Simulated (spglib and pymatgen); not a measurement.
# CeMgPd: one structure

```cif
data_Ce3Mg3Pd3
_chemical_formula_sum 'Ce3 Mg3 Pd3'
_space_group_name_H-M_alt 'P-62m'
_space_group_IT_number 189
_space_group_name_Hall 'P -6 -2'
_cell_length_a 7.67040
_cell_length_b 7.67040
_cell_length_c 4.10543
_cell_angle_alpha 90.000
_cell_angle_beta 90.000
_cell_angle_gamma 120.000
loop_
_atom_site_label
_atom_site_type_symbol
_atom_site_symmetry_multiplicity
_atom_site_Wyckoff_symbol
_atom_site_fract_x
_atom_site_fract_y
_atom_site_fract_z
_atom_site_occupancy
Ce1 Ce 3 g 0.41643 0.41643 0.50000 1
Mg1 Mg 3 f 0.00000 0.23687 0.00000 1
Pd1 Pd 1 b 0.00000 0.00000 0.50000 1
Pd2 Pd 2 c 0.33333 0.66667 0.00000 1
```

Task: Which lines does a powder of this crystal give with neutron radiation (λ = 1.5401 Å)?

Result: Simulated powder pattern, neutron, λ = 1.5401 Å (kinematic, ideal powder, no thermal factors, coherent scattering alone; the 30 strongest lines at most, above 1 %, up to 2θ = 90°):

| 2θ (°) | d (Å) | I/Imax (%) | hkl |
|---|---|---|---|
| 23.17 | 3.835 | 8.2 | (1 1 -2 0) |
| 31.90 | 2.803 | 68 | (1 1 -2 1) |
| 34.70 | 2.582 | 100 | (2 0 -2 1) |
| 35.72 | 2.511 | 52 | (2 1 -3 0) |
| 40.70 | 2.214 | 34 | (3 0 -3 0) |
| 42.14 | 2.142 | 57 | (2 1 -3 1) |
| 44.07 | 2.053 | 36 | (0002) |
| 47.35 | 1.918 | 11 | (2 2 -4 0) |
| 49.41 | 1.842 | 7.3 | (3 1 -4 0) |
| 54.53 | 1.681 | 23 | (3 1 -4 1) |
| 55.25 | 1.661 | 7.5 | (4 0 -4 0) |
| 57.97 | 1.589 | 45 | (2 1 -3 2) |
| 61.53 | 1.505 | 34 | (3 0 -3 2) |
| 64.18 | 1.450 | 27 | (4 1 -5 0) |
| 65.23 | 1.429 | 63 | (3 2 -5 1) |
| 66.67 | 1.401 | 13 | (2 2 -4 2) |
| 68.34 | 1.371 | 8.9 | (3 1 -4 2) |
| 68.58 | 1.367 | 26 | (4 1 -5 1) |
| 70.85 | 1.329 | 11 | (5 0 -5 0) |
| 73.23 | 1.291 | 10 | (4 0 -4 2) |
| 73.38 | 1.289 | 17 | (1 1 -2 3) |
| 74.08 | 1.278 | 11 | (3 3 -6 0) |
| 74.98 | 1.265 | 29 | (2 0 -2 3) |
| 75.06 | 1.264 | 9.6 | (5 0 -5 1) |
| 79.71 | 1.202 | 22 | (2 1 -3 3) |
| 79.80 | 1.200 | 21 | (4 2 -6 1) |
| 81.13 | 1.184 | 40 | (4 1 -5 2) |
| 84.46 | 1.146 | 17 | (5 1 -6 1) |
| 87.33 | 1.115 | 18 | (5 0 -5 2) |
| 89.01 | 1.099 | 12 | (3 1 -4 3) |

The structure is the DFT-relaxed one (GGA, GGA+U or r2SCAN) of Materials Project entry mp-19731. Worked out with spglib and pymatgen to 0.01 Å.
